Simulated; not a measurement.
Output of an unnamed-code run (abridged):

```
WARN dft: RAYON_NUM_THREADS=1 ignored (pool sized by the plan → 1); use --threads N
Pseudopotentials: kind: paw
Pseudopotential: K, paw, valence charge 9
Pseudopotential: Mg, paw, valence charge 10
Pseudopotential: Zn, paw, valence charge 12
Crystal: 8 atoms, lattice volume = 212.835 Å³
Basis set: ecut = 420 eV, 4153 PW (Γ)
Bands: 49, of which v1, the nominal top of the filled ones, is band 41 counted from 1 (40 counted from 0)
Symmetry: 1 space group operations
Space group: P1 (ITA 1), of the structure as read, at distance tolerance 6.0e-5 Å
k-points: 36 of 64 (time reversal used)
PAW frozen core: K, regenerated for the run's functional, and the local potential with it
PAW frozen core: Mg, regenerated for the run's functional, and the local potential with it
PAW frozen core: Zn, regenerated for the run's functional, and the local potential with it
Initial density: superposition of atomic densities (neutral atoms: chi_scale 0, normalization atom), corrected by the library's trained network
Initial wavefunctions: pseudopotential atomic-orbital guess
Eigensolver: davidson
Functional: x = slater, c = lda
SCF iter   1: F=—  HF=-16150.712815 eV  |F-HF|=—  |Δ(HF+E_count)|=         —  Δρ=5.82e-3  dr2=5.25e-2  ethr=1.77e-3  ⟨swp⟩=10.9  Hψ=7937  notcnv=0
all-band conjugate gradients solve this SCF's bands
preconditioner: auto → Kerker (q_TF=auto, 2.323 Å⁻¹)
SCF iter   2: F=—  HF=-16150.687121 eV  |F-HF|=—  |Δ(HF+E_count)|=   2.57e-2  Δρ=2.60e-3  dr2=1.92e-2  ethr=6.49e-5  ⟨swp⟩=2.0  Hψ=2999  notcnv=0
SCF iter   3: F=—  HF=-16150.682974 eV  |F-HF|=—  |Δ(HF+E_count)|=   4.15e-3  Δρ=7.55e-4  dr2=3.07e-3  ethr=2.37e-5  ⟨swp⟩=3.0  Hψ=3284  notcnv=0
SCF iter   4: F=—  HF=-16150.682661 eV  |F-HF|=—  |Δ(HF+E_count)|=   3.13e-4  Δρ=6.67e-4  dr2=6.17e-4  ethr=3.79e-6  ⟨swp⟩=2.0  Hψ=2223  notcnv=0
SCF iter   5: F=—  HF=-16150.682344 eV  |F-HF|=—  |Δ(HF+E_count)|=   3.17e-4  Δρ=1.55e-4  dr2=1.09e-4  ethr=7.61e-7  ⟨swp⟩=2.0  Hψ=2032  notcnv=0
SCF iter   6: F=—  HF=-16150.682313 eV  |F-HF|=—  |Δ(HF+E_count)|=   3.10e-5  Δρ=4.68e-5  dr2=1.42e-5  ethr=1.35e-7  ⟨swp⟩=2.0  Hψ=2225  notcnv=0
SCF iter   7: F=—  HF=-16150.682343 eV  |F-HF|=—  |Δ(HF+E_count)|=   2.97e-5  Δρ=1.64e-5  dr2=1.66e-6  ethr=1.75e-8  ⟨swp⟩=2.0  Hψ=2366  notcnv=0
SCF iter   8: F=—  HF=-16150.682342 eV  |F-HF|=—  |Δ(HF+E_count)|=   3.54e-7  Δρ=6.99e-6  dr2=2.21e-7  ethr=2.05e-9  ⟨swp⟩=2.0  Hψ=3022  notcnv=0
SCF iter   9: F=-16150.682342 eV  HF=-16150.682342 eV  |F-HF|=1.57e-8  |Δ(HF+E_count)|=   8.44e-8  Δρ=2.97e-6  dr2=3.38e-8  ethr=1.23e-10  ⟨swp⟩=6.1  Hψ=6518  notcnv=0
SCF 1 converged in 9 iterations: F = -16150.682342 eV  dr2 = 3.38e-8
SCF converged after 9 iterations
Free energy (F): -16150.682342 eV
Harris-Foulkes:  -16150.682342 eV  (|F-HF|=1.57e-8)
Internal energy: -16150.568281 eV  (E = F + TS)
E sigma→0 (E₀):  -16150.625312 eV
Entropy (-TS):   -0.114061 eV (-14.258 meV/atom)
Fermi energy:    4.661174 eV
--- Per-component energies (eV) ---
  E_band       = -2323.539685
  E_kinetic    = 833.291879
  E_local      = -12865.353743  (includes V_loc(G=0)·N_el)
  E_nonlocal   = 1210.143493
  E_hartree    = 4765.591316
  E_xc         = -434.582960
  E_vxc        = -432.790015  (∫ρ·V_xc dr)
  E_paw        = -4125.542048  (= ΣΔE_a)
  E_vpaw       = -600.019003  (= ΣTr[D̂ρ^β])
  E_aug_tail   = -0.000361  (compensation charges beyond the density's cutoff)
  E_ewald      = -5536.833376
  E_core_change = 2.717517  (= ΣΔE_core)
  E_smearing   = -0.114061  (= −TS)
  E_closure    = 0.000000  (closes the sum)
  Σ components = -16150.682342   (vs F -16150.682342, Δ=0.00e0)
--- Forces (eV/Å), atoms counted from 1 ---
  atom   1  K      0.23963373     0.01453842     0.02629775
  atom   2  Mg     0.06125365     0.03646499    -0.01715087
  atom   3  Mg    -0.02605382    -0.00397759    -0.00194717
  atom   4  Mg    -0.12844929    -0.19826332     0.17227147
  atom   5  Mg    -0.08177642     0.25468148     0.26955231
  atom   6  Mg    -0.00489168    -0.00517960    -0.05559956
  atom   7  Mg    -0.09393210    -0.01411597    -0.11796186
  atom   8  Zn     0.03421796    -0.08414811    -0.27545097
  max |Σ_I F_I| component: 1.11e-5 eV/Å
--- Stress (GPa, compression-positive) ---
       -1.240055      -0.044809      -0.008576
       -0.044809      -1.610456      -0.055217
       -0.008576      -0.055217      -2.178627
  P = ⅓ Tr σ = -1.6764 GPa (-16.764 kbar)
  The stress holds the Pulay correction. Without it, at fixed plane waves, as pw.x and ABINIT print it: P = -1.6815 GPa
--- Band table (eV; the first three rows and the last of 36) ---
  k-point 0: bands = ["-71.0568", "-70.7411", "-70.7051", "-70.7009", "-70.6990", "-70.6188", "-38.4899", "-38.4820", "-38.4737", "-38.1826", "-38.1701", "-38.1638", "-38.1455", "-38.1421", "-38.1374", "-38.1336", "-38.1299", "-38.1236", "-38.1175", [...]
  k-point 1: bands = ["-71.0568", "-70.7410", "-70.7050", "-70.7009", "-70.6991", "-70.6188", "-38.4899", "-38.4820", "-38.4736", "-38.1816", "-38.1690", "-38.1638", "-38.1423", "-38.1420", "-38.1374", "-38.1337", "-38.1299", "-38.1251", "-38.1205", [...]
  k-point 2: bands = ["-71.0568", "-70.7410", "-70.7049", "-70.7009", "-70.6992", "-70.6188", "-38.4899", "-38.4820", "-38.4736", "-38.1808", "-38.1676", "-38.1638", "-38.1427", "-38.1390", "-38.1343", "-38.1336", "-38.1298", "-38.1272", "-38.1265", [...]
  k-point 35: bands = ["-71.0568", "-70.7410", "-70.7049", "-70.7010", "-70.6991", "-70.6189", "-38.4899", "-38.4820", "-38.4737", "-38.1828", "-38.1704", "-38.1636", "-38.1459", "-38.1420", "-38.1403", "-38.1326", "-38.1264", "-38.1206", [...]
```

The structure:

```
CELL_PARAMETERS angstrom
      5.16367     0.00000     0.00000
      0.00000     3.05136     6.75401
      0.00000    -3.05136     6.75401
ATOMIC_POSITIONS crystal
  K  0.48081 0.70306 0.69742
  Mg 0.49411 0.68988 0.18953
  Mg 0.51113 0.19695 0.68158
  Mg 0.00070 0.81742 0.31166
  Mg 0.01158 0.29187 0.83894
  Mg 0.99381 0.30105 0.29805
  Mg 0.00232 0.87102 0.86895
  Zn 0.50554 0.12875 0.11387
```

### Question
Write an input that gives this output.

### Answer
Other spellings and defaults could give the same log, and not every line can be read from it. The input that was run (DFT, LDA (PW92), plane waves, default PAW files made with PBE):

Input for the unnamed code:
```yaml
# KMg6Zn
crystal:
  lattice:
    - [5.16367000, 0.00000000, 0.00000000]
    - [0.00000000, 3.05136000, 6.75401000]
    - [0.00000000, -3.05136000, 6.75401000]
  atoms:
    - { symbol: K, position: [0.48080800, 0.70306000, 0.69742200] }
    - { symbol: Mg, position: [0.49411000, 0.68987900, 0.18953300] }
    - { symbol: Mg, position: [0.51113000, 0.19695400, 0.68157500] }
    - { symbol: Mg, position: [0.00069600, 0.81741600, 0.31166100] }
    - { symbol: Mg, position: [0.01158100, 0.29186900, 0.83894400] }
    - { symbol: Mg, position: [-0.00618900, 0.30105200, 0.29804700] }
    - { symbol: Mg, position: [0.00232100, 0.87102300, 0.86894900] }
    - { symbol: Zn, position: [0.50554200, 0.12874700, 0.11387000] }
basis:
  ecutwfc: 420.0 eV
kpoints:
  mp_grid: { grid: [4, 4, 4] }
hamiltonian:
  xc: lda
  pseudopotentials: { kind: paw }
scf:
  occupations: { method: fermi_dirac, width: 0.1 eV }
output:
  forces: true
  eigenvalues: true
  stress: true
```

The starting cell comes from a database of computed structures (which also holds hypothetical and non-ambient phases and stackings), without a prior relaxation at this level. Its atoms were displaced at random from the sites of space group no. 38. The unnamed code's pressure includes its estimate of the finite-basis (Pulay) stress.

The unnamed code is a quantum-chemistry and plane-wave program.
